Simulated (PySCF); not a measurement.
Gas-phase reaction: 3 BCl2OH + BCl ⇌ B3O3Cl3 + BH3 + 2 Cl2

Computed with PySCF and rigid-rotor harmonic-oscillator thermochemistry at 1 bar. † marks an energy on the PBE0/def2-TZVP geometry and frequencies; other levels use their own. MP2 and CCSD(T) freeze the core. All species are closed-shell singlets. BCl2OH: computed as isolated molecules; such fragments, hydroxides, amides, oligomers or adducts are transient or little studied in the gas. MP2 isn't extrapolated to the basis-set limit; its ΔH°(298 K) is 175.7 kJ in def2-SVP and 139.8 kJ in def2-TZVPP. CCSD(T) isn't extrapolated to the basis-set limit. The harmonic model lacks anharmonicity and excited electronic states, which grow with temperature; levels with a mode under 35 cm⁻¹ are left out. Internal rotation in BCl2OH is treated as a harmonic vibration of one conformer, which makes the entropy rough. Soft modes under 120 cm⁻¹ make the harmonic entropy rough for B3O3Cl3.

ΔH° and ΔS° at 298 K: CCSD(T)/def2-SVP† 167 kJ, -88 J/K; MP2/def2-SVP† 176 kJ, -88 J/K; PBE0/def2-SVP† 142 kJ, -88 J/K; PBE0/def2-TZVP 101 kJ, -88 J/K; ωB97X-V/def2-TZVP† 91 kJ, -88 J/K.

Question: With the heat capacities included, give log10 K (1 bar) at 600, 800, 1000, 1200, 1600 K from CCSD(T)/def2-SVP†, MP2/def2-SVP†, PBE0/def2-SVP†, PBE0/def2-TZVP, ωB97X-V/def2-TZVP†.

Answer: 
```tsv
T (K)	CCSD(T)/def2-SVP†	MP2/def2-SVP†	PBE0/def2-SVP†	PBE0/def2-TZVP	ωB97X-V/def2-TZVP†
600	-19.2	-19.9	-17.0	-13.4	-12.5
800	-15.5	-16.1	-13.9	-11.2	-10.5
1000	-13.4	-13.8	-12.0	-9.9	-9.4
1200	-11.9	-12.2	-10.8	-9.0	-8.5
1600	-10.0	-10.3	-9.2	-7.8	-7.5
```
